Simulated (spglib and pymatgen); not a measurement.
```cif
data_Cl16Cs8Cu4
_chemical_formula_sum 'Cs8 Cu4 Cl16'
_space_group_name_H-M_alt 'Pnma'
_space_group_IT_number 62
_space_group_name_Hall '-P 2ac 2n'
_cell_length_a 9.83993
_cell_length_b 7.62366
_cell_length_c 12.33603
_cell_angle_alpha 90.000
_cell_angle_beta 90.000
_cell_angle_gamma 90.000
loop_
_atom_site_label
_atom_site_type_symbol
_atom_site_symmetry_multiplicity
_atom_site_Wyckoff_symbol
_atom_site_fract_x
_atom_site_fract_y
_atom_site_fract_z
_atom_site_occupancy
Cs1 Cs 4 c 0.13438 0.25000 0.10386 1
Cs2 Cs 4 c 0.01271 0.25000 0.67309 1
Cu1 Cu 4 c 0.22917 0.25000 0.41728 1
Cl1 Cl 8 d 0.21327 0.01503 0.85736 1
Cl2 Cl 4 c 0.15151 0.75000 0.07320 1
Cl3 Cl 4 c 0.00501 0.25000 0.37876 1
```

Question: With the formal charges Cs +1, Cu +2, Cl -1, give the electrostatic site potentials and the Ewald energy per formula unit.

Answer: Ewald energy -42.29 eV per Cs2CuCl4 (-4080 kJ/mol). Potentials: Cs (4c at 0.134, 0.250, 0.104) -6.96 V, Cs (4c at 0.013, 0.250, 0.673) -7.51 V, Cu (4c) -17.25 V, Cl (8d) 8.70 V, Cl (4c at 0.152, 0.750, 0.073) 8.77 V, Cl (4c at 0.005, 0.250, 0.379) 9.43 V (zero of potential: the cell average). This is the point-charge term alone, without repulsion, polarisation or covalency.

Coordinates from mp-616439 of the Materials Project (computed, not measured). (spglib and pymatgen; tolerance 0.01 Å.)
